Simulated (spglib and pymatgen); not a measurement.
**ErSnIr in P-62m**

Space group P-62m (No. 189); a = b = 7.4189 Å, c = 3.9005 Å, α = β = 90.00°, γ = 120.00°

| atom | site | symmetry | x | y | z |
|---|---|---|---|---|---|
| Er | 3g | m2m | 0.4052 | 0.4052 | 0.5000 |
| Sn | 3f | m2m | 0.0000 | 0.2606 | 0.0000 |
| Ir | 2c | -6.. | 0.3333 | 0.6667 | 0.0000 |
| Ir | 1b | -62m | 0.0000 | 0.0000 | 0.5000 |

### Question
List all atoms of the conventional cell.

### Answer
9 atoms, in fractional coordinates:

```csv
atom,x,y,z
Er,0.0000,0.5948,0.5000
Er,0.4052,0.4052,0.5000
Er,0.5948,0.0000,0.5000
Sn,0.0000,0.2606,0.0000
Sn,0.2606,0.0000,0.0000
Sn,0.7394,0.7394,0.0000
Ir,0.3333,0.6667,0.0000
Ir,0.6667,0.3333,0.0000
Ir,0.0000,0.0000,0.5000
```

The structure is the DFT-relaxed one (GGA, GGA+U or r2SCAN) of Materials Project entry mp-1078876. Worked out with spglib and pymatgen to 0.01 Å.
